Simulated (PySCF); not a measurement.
Gas-phase reaction: 3 SiH3 + 3 SiH = 2 c-Si3H6

Computed with PySCF and rigid-rotor harmonic-oscillator thermochemistry at 1 bar. † marks an energy on the PBE0/def2-TZVP geometry and frequencies; other levels use their own. MP2 freezes the core. 6-31G* has spherical d functions here. Open shells (unrestricted): SiH3 (multiplicity 2), SiH (multiplicity 2, electronic degeneracy 4); the rest are closed-shell singlets. Spin-orbit splitting is ignored; it lowers the true energy and changes the entropy of SiH. B3LYP is the form with VWN-RPA correlation. c-Si3H6: computed as isolated molecules; such fragments, hydroxides, amides, oligomers or adducts are transient or little studied in the gas. MP2 isn't extrapolated to the basis-set limit; its ΔH°(298 K) is -1109.4 kJ in def2-SVP and -1187.4 kJ in def2-TZVPP. The harmonic model lacks anharmonicity and excited electronic states, which grow with temperature; levels with a mode under 35 cm⁻¹ are left out.

| level | ΔE electronic, kJ | ΔH°(298 K), kJ | ΔS°(298 K), J/K | ΔG°(1200 K), kJ |
|---|---|---|---|---|
| B3LYP/6-31G* | -1116 | -1079 | -637 | -336 |
| HF/def2-TZVP† | -830 | -794 | -631 | -59 |
| M06-2X/def2-TZVP† | -1182 | -1145 | -631 | -411 |
| MP2/def2-TZVPP† | -1224 | -1187 | -631 | -453 |
| PBE/def2-TZVP† | -1239 | -1202 | -631 | -468 |
| PBE0/def2-SVP† | -1235 | -1199 | -631 | -464 |
| LDA/def2-TZVP† | -1448 | -1412 | -631 | -677 |
| ωB97X-V/def2-TZVP† | -1265 | -1228 | -631 | -494 |
ΔH° is lowest at LDA/def2-TZVP† and highest at HF/def2-TZVP†. No reference value is set beside these.
